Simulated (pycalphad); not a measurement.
Phase fractions of Zn-16.6Cu (at.%)

All values are pycalphad results on the COST 507 light-alloy database (1999) (1 atm), not direct measurements. These are 1990s assessments: newer ones move some temperatures and phases. Amounts are mole fractions of atoms.

```json
[
 {"T (K)": "970", "liquid": "1.000", "bcc": "-", "hcp": "-"},
 {"T (K)": "930", "liquid": "0.933", "bcc": "0.067", "hcp": "-"},
 {"T (K)": "890", "liquid": "___", "bcc": "___", "hcp": "-"},
 {"T (K)": "850", "liquid": "___", "bcc": "-", "hcp": "___"},
 {"T (K)": "810", "liquid": "0.080", "bcc": "-", "hcp": "0.920"},
 {"T (K)": "770", "liquid": "-", "bcc": "-", "hcp": "1.000"}
]
```

**Question.** What belongs in the gaps?

**Answer.** 
- 890, liquid: 0.653
- 890, bcc: 0.347
- 850, liquid: 0.293
- 850, hcp: 0.707

In Cu-Zn the hcp model also describes the ε phase near CuZn₄.
